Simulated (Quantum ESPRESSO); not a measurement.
Output of a Quantum ESPRESSO run (abridged):

```
     Message from routine setup:
     using ibrav=0 with symmetry is DISCOURAGED, use correct ibrav instead
     G-vector sticks info
     --------------------
     sticks:   dense  smooth     PW     G-vecs:    dense   smooth      PW
     Sum        1399    1125    325                70493    50449    7889

     bravais-lattice index     =            0
     lattice parameter (alat)  =       9.6129  a.u.
     unit-cell volume          =    1475.7831 (a.u.)^3
     number of atoms/cell      =            4
     number of atomic types    =            2
     number of electrons       =        52.00
     number of Kohn-Sham states=           31
     kinetic-energy cutoff     =      40.0000  Ry
     charge density cutoff     =     200.0000  Ry
     scf convergence threshold =      1.0E-10
     mixing beta               =       0.7000
     number of iterations used =            8  plain     mixing
     Exchange-correlation=  SLA  PW   PBX  PBC
                           (   1   4   3   4   0   0   0)

     crystal axes: (cart. coord. in units of alat)
               a(1) = (   0.807385  -0.590025   0.000000 )
               a(2) = (   0.807385   0.590025   0.000000 )
               a(3) = (  -0.293051   0.000000   1.743726 )

     reciprocal axes: (cart. coord. in units 2 pi/alat)
               b(1) = (  0.619283 -0.847421  0.104077 )
               b(2) = (  0.619283  0.847421  0.104077 )
               b(3) = ( -0.000000  0.000000  0.573485 )

     ./la_pbe_v1.uspp.F.UPF
     Pseudo is Ultrasoft + core correction, Zval = 11.0
     Using radial grid of  995 points,  8 beta functions with:
     Q(r) pseudized with  8 coefficients,  rinner =    1.700   1.700   1.700
                                                       1.700   1.700   1.700
                                                       1.700

     ./sb_pbe_v1.4.uspp.F.UPF
     Pseudo is Ultrasoft + core correction, Zval = 15.0
     Using radial grid of  891 points,  6 beta functions with:
     Q(r) pseudized with  8 coefficients,  rinner =    1.350   1.350   1.350
                                                       1.350   1.350

     atomic species   valence    mass     pseudopotential
     La               11.00   138.90550     La( 1.00)
     Sb               15.00   121.76000     Sb( 1.00)

      4 Sym. Ops., with inversion, found ( 2 have fractional translation)

   Cartesian axes

     site n.     atom                  positions (alat units)
         1        La     tau(   1) = (   0.4036924   0.2950126   0.0000000  )
         2        La     tau(   2) = (   0.2571668  -0.2950126   0.8718630  )
         3        Sb     tau(   3) = (   0.7341221  -0.0962921   0.4359315  )
         4        Sb     tau(   4) = (   0.5875965   0.0962921   1.3077945  )

     number of k points=    34  Marzari-Vanderbilt smearing, width (Ry)=  0.0100
                       cart. coord. in units 2pi/alat
        k(    1) = (   0.0000000   0.0000000   0.0000000), wk =   0.0185185
        k(    2) = (   0.0000000   0.0000000   0.1911615), wk =   0.0370370
        k(    3) = (   0.1032139   0.1412369   0.0173462), wk =   0.0740741
   [... 31 lines left out ...]

     Dense  grid:    70493 G-vectors     FFT dimensions: (  45,  45,  80)

     Smooth grid:    50449 G-vectors     FFT dimensions: (  40,  40,  72)

     Initial potential from superposition of free atoms

     starting charge      49.9358, renormalised to      52.0000

     negative rho (up, down):  1.500E-01 0.000E+00

     Self-consistent Calculation

     iteration #  1     ecut=    40.00 Ry     beta= 0.70
     Davidson diagonalization with overlap
     ethr =  1.00E-02,  avg # of iterations =  2.0

     negative rho (up, down):  1.289E-01 0.000E+00

     total energy              =    -574.92328801 Ry
     estimated scf accuracy    <       0.87434390 Ry

     iteration #  2     ecut=    40.00 Ry     beta= 0.70
     Davidson diagonalization with overlap
     ethr =  1.68E-03,  avg # of iterations =  2.5

     negative rho (up, down):  1.088E-01 0.000E+00

     WARNING: integrated charge=    52.00585238, expected=    52.00000000

     total energy              =    -575.13735213 Ry
     estimated scf accuracy    <       0.05315895 Ry

     iteration #  3     ecut=    40.00 Ry     beta= 0.70
     Davidson diagonalization with overlap
     ethr =  1.02E-04,  avg # of iterations = 13.5

     negative rho (up, down):  9.407E-02 0.000E+00

     WARNING: integrated charge=    52.00429405, expected=    52.00000000

     total energy              =    -575.14748432 Ry
     estimated scf accuracy    <       0.06188097 Ry

   [... 9 blocks of this kind left out ...]

     iteration # 13     ecut=    40.00 Ry     beta= 0.70
     Davidson diagonalization with overlap
     ethr =  3.60E-12,  avg # of iterations =  2.4

     negative rho (up, down):  9.064E-02 0.000E+00

     total energy              =    -575.16089840 Ry
     estimated scf accuracy    <          6.8E-10 Ry

     iteration # 14     ecut=    40.00 Ry     beta= 0.70
     Davidson diagonalization with overlap
     ethr =  1.30E-12,  avg # of iterations =  5.0

     negative rho (up, down):  9.064E-02 0.000E+00

     End of self-consistent calculation

          k = 0.0000 0.0000 0.0000 (  6341 PWs)   bands (ev):

   -28.7423 -28.7413 -22.5136 -22.5127 -22.5106 -22.5105 -22.4900 -22.4896
   -22.4739 -22.4729 -22.4652 -22.4640 -12.4660 -12.4654 -12.2489 -12.2031
   -12.1649 -12.1597  -3.0327  -2.4522   2.6478   3.9970   4.1072   4.9969
     5.1305   5.2572   5.2669   5.6687   6.0773   6.2788   6.3044

          k = 0.0000 0.0000 0.1912 (  6324 PWs)   bands (ev):

   -28.7421 -28.7416 -22.5134 -22.5130 -22.5106 -22.5105 -22.4899 -22.4897
   -22.4737 -22.4732 -22.4649 -22.4643 -12.4658 -12.4654 -12.2377 -12.2147
   -12.1637 -12.1610  -2.9039  -2.6163   3.1128   4.1174   4.1516   4.2785
     4.7732   4.8204   5.5612   5.7728   6.2054   6.2267   6.3118

   [... 32 blocks of this kind left out ...]

     the Fermi energy is     5.2441 ev

!    total energy              =    -575.16089840 Ry
     estimated scf accuracy    <          6.9E-11 Ry
     smearing contrib. (-TS)   =       0.00028729 Ry
     internal energy E=F+TS    =    -575.16118569 Ry

     The total energy is F=E-TS. E is the sum of the following terms:
     one-electron contribution =    -284.47699743 Ry
     hartree contribution      =     158.62104283 Ry
     xc contribution           =    -186.13502915 Ry
     ewald contribution        =    -263.17020195 Ry

     convergence has been achieved in  14 iterations

     negative rho (up, down):  9.064E-02 0.000E+00

     Forces acting on atoms (cartesian axes, Ry/au):

     atom    1 type  1   force =     0.00000000    0.00000000    0.00000000
     atom    2 type  1   force =     0.00000000    0.00000000    0.00000000
     atom    3 type  2   force =     0.00000000   -0.00857486    0.00000000
     atom    4 type  2   force =     0.00000000    0.00857486    0.00000000

     Total force =     0.012127     Total SCF correction =     0.000001

     negative rho (up, down):  9.064E-02 0.000E+00
          total   stress  (Ry/bohr**3)                   (kbar)     P=      -58.71
  -0.00034643  -0.00000000   0.00002548          -50.96       -0.00        3.75
   0.00000000  -0.00041866  -0.00000000            0.00      -61.59       -0.00
   0.00002548   0.00000000  -0.00043224            3.75        0.00      -63.58

   JOB DONE.
```

What input produced this log?

Other spellings and defaults could give the same log, and not every line can be read from it. The input that was run (DFT, PBE, plane waves, GBRV 1.5 ultrasoft (PBE) pseudopotentials):

```fortran
&CONTROL
    calculation = 'scf'
    prefix = 'run'
    outdir = './work'
    pseudo_dir = './'
    tprnfor = .true.
    tstress = .true.
/
&SYSTEM
    ibrav = 0
    nat = 4
    ntyp = 2
    ecutwfc = 40
    ecutrho = 200
    occupations = 'smearing'
    smearing = 'marzari-vanderbilt'
    degauss = 0.0099958
/
&ELECTRONS
    conv_thr = 1e-10
/
ATOMIC_SPECIES
La   138.9055  la_pbe_v1.uspp.F.UPF
Sb   121.7600  sb_pbe_v1.4.uspp.F.UPF
CELL_PARAMETERS {angstrom}
   4.10710800    -3.00141500     0.00000000
   4.10710800     3.00141500     0.00000000
  -1.49073000     0.00000000     8.87020700
ATOMIC_POSITIONS {crystal}
La    0.00000000    0.50000000    0.00000000
La    0.50000000    0.00000000    0.50000000
Sb    0.58160000    0.41840000    0.25000000
Sb    0.41840000    0.58160000    0.75000000
K_POINTS {automatic}
6 6 3  0 0 0
```

The starting cell was generated: these elements placed on a structure prototype, without a prior relaxation; it need not be a known phase or ordering of this composition. With a pressure of about -6 GPa the cell is away from its equilibrium volume at this level.
